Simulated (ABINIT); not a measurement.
# Convergence study of the k-point mesh for NaF (I4mm, 2 atoms in the cell)

```yaml
crystal:
  lattice:
    - [0.00000, 2.32194, 2.32194]
    - [2.32194, 0.00000, 2.32194]
    - [2.32194, 2.32194, 0.00000]
  atoms:
    - { symbol: Na, position: [0.01077, 0.01077, 0.98923] }
    - { symbol: F, position: [0.50000, 0.50000, 0.50000] }
```

Method: PBE, PAW (JTH v2.0 PBE PAW) (plane waves; ABINIT 10.0.3).

Base settings: pseudos = [Na.GGA_PBE-JTH.xml, F.GGA_PBE-JTH.xml]; ecut = 30 Ha; pawecutdg = 60 Ha; pawxcdev = 0; ixc = 11; occopt = 3; tsmear = 0.00036749 Ha; ngkpt = 4 4 4; nshiftk = 1; shiftk = 0 0 0.

The second cell is the first with its lattice scaled by 0.98.

Only quantities that move along the ladder and can be compared are tabulated.

The count of work is k-points × plane waves × bands × iterations; it is no time. Core times come from one kind of shared machine, to one figure; runs under 30 s give none.

The starting cell has typed, rounded lattice constants, without a prior relaxation at this level. Its lattice was rescaled by up to half a per cent. One atom was moved a little off its site on purpose.

| ngkpt | free energy less the last step's (meV/atom) | energy of the compressed cell less the first (meV/atom) | pressure (GPa) | gap on the mesh (eV) | count of work / last | core time / last (rough) |
|---|---|---|---|---|---|---|
| 2 2 2 | 61.51 | 28.63 | 2.62 | 6.161 | 0.0015 | – |
| 3 3 3 | 3.01 | 19.85 | 1.38 | 6.254 | 0.0044 | – |
| 4 4 4 | 0.27 | 20.08 | 1.33 | 6.260 | 0.0096 | – |
| 5 5 5 | -0.02 | 19.97 | 1.33 | 6.260 | 0.015 | – |
| 6 6 6 | -0.12 | 20.07 | 1.33 | 6.260 | 0.022 | – |
| 7 7 7 | -0.03 | 19.81 | 1.33 | 6.260 | 0.030 | – |
| 8 8 8 | 0.09 | 19.84 | 1.32 | 6.260 | 0.044 | – |
| 9 9 9 | 0.00 | 19.83 | 1.32 | 6.260 | 0.056 | – |
| 10 10 10 | -0.09 | 20.00 | 1.33 | 6.260 | 0.076 | – |
| 11 11 11 | 0.02 | 19.87 | 1.32 | 6.260 | 0.087 | – |
| 12 12 12 | 0.02 | 19.85 | 1.32 | 6.260 | 0.12 | – |
| 13 13 13 | -0.01 | 19.87 | 1.32 | 6.260 | 0.15 | 0.2 |
| 14 14 14 | -0.03 | 19.92 | 1.33 | 6.260 | 0.18 | 0.2 |
| 16 16 16 | -0.01 | 19.89 | 1.32 | 6.260 | 0.26 | 0.2 |
| 17 17 17 | 0.02 | 19.86 | 1.32 | 6.260 | 0.30 | 0.3 |
| 19 19 19 | -0.01 | 19.88 | 1.32 | 6.260 | 0.38 | 0.4 |
| 21 21 21 | -0.01 | 19.88 | 1.32 | 6.260 | 0.55 | 0.6 |
| 24 24 24 | 0.00 | 19.88 | 1.32 | 6.260 | 0.80 | 0.8 |
| 26 26 26 | 0.00 | 19.88 | 1.32 | 6.260 | 1.0 | 1 |

Coarsest ngkpt that holds the pressure within 1 GPa of the last step, with all finer ones: 3 3 3, at 0.0044 of the last step's count of work; the step before is off by 1.3 GPa.

Coarsest ngkpt that holds the energy of the compressed cell less the first within 0.5 meV/atom of the last step, with all finer ones: 3 3 3, at 0.0044 of the last step's count of work; the step before is off by 8.8 meV/atom.

Coarsest ngkpt that holds the free energy within 2 meV/atom of the last step, with all finer ones: 4 4 4, at 0.0096 of the last step's count of work; the step before is off by 3.0 meV/atom.

The energy difference between the two cells stays within 1 meV/atom of the last step's from 3 3 3 on, the total only from 4 4 4 on: much of the error is common to both cells and cancels.
